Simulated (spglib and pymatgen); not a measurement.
Cr₄InCuSe₈: one structure

Input:

```xyz
14
Lattice="0.0000 5.3194 5.3194 5.3194 0.0000 5.3194 5.3194 5.3194 0.0000" Properties=species:S:1:pos:R:3 pbc="T T T"
Cr     4.0380     4.0380     6.6007
Cr     6.6007     6.6007     6.6007
Cr     6.6007     4.0380     4.0380
Cr     4.0380     6.6007     4.0380
In     0.0000     0.0000     0.0000
Cu     2.6597     2.6597     2.6597
Se     4.0754     6.5634     6.5634
Se     6.5634     4.0754     6.5634
Se     6.5634     6.5634     4.0754
Se     4.0754     4.0754     4.0754
Se     6.7995     9.1586     6.7995
Se     6.7995     6.7995     9.1586
Se     9.1586     9.1586     9.1586
Se     9.1586     6.7995     6.7995
```

Problem. Reduce this cell to its standard setting and name the space group.

Solution. Cubic, point group -43m, Pearson symbol cF56; the primitive cell holds 14 atoms. Sites, in one of the equivalent choices of origin:

Space group F-43m (No. 216); a = 10.6387 Å, b = 10.6387 Å, c = 10.6387 Å, α = 90.00°, β = 90.00°, γ = 90.00°

```tsv
atom	site	symmetry	x	y	z
Cr	16e	.3m	0.3796	0.3796	0.3796
In	4a	-43m	0.0000	0.0000	0.0000
Cu	4d	-43m	0.7500	0.7500	0.7500
Se	16e	.3m	0.6169	0.6169	0.6169
Se	16e	.3m	0.1391	0.1391	0.1391
```

Structure: Materials Project mp-20809, relaxed with DFT. (spglib and pymatgen; tolerance 0.01 Å.)
